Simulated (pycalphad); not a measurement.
Source of the numbers: pycalphad with the COST 507 light-alloy database (1999); pressure 1 atm. The data set is of 1999 and partly superseded.

Molar enthalpy of Li-0.7Mg (at.%) in equilibrium (SER reference):

| T (K) | H (kJ/mol) | phases |
|---|---|---|
| 600 | 11.54 | liquid |
| 580 | 10.95 | liquid |
| 560 | 10.35 | liquid |
| 540 | 9.76 | liquid |
| 520 | 9.16 | liquid |
| 500 | 8.56 | liquid |
| 480 | 7.96 | liquid |
| 470 | 7.66 | liquid |
| 460 | 7.35 | liquid |
| 450 | 4.02 | bcc |
| 440 | 3.73 | bcc |
| 420 | 3.16 | bcc |
| 400 | 2.60 | bcc |
| 380 | 2.05 | bcc |
| 360 | 1.52 | bcc |
| 340 | 1.00 | bcc |
| 320 | 0.48 | bcc |
| 300 | -0.02 | bcc |

Cooling from 460 K to 450 K, across the freezing range, releases 3.3 kJ/mol, or 471 J/g. The slope is 30 J/(mol K) in the liquid and 29 J/(mol K) just below the solidus, where it includes any heat of precipitation. Liquidus 457 K, solidus 456 K. Changes were sought between steps of 10 K, so a narrower field can be missed.
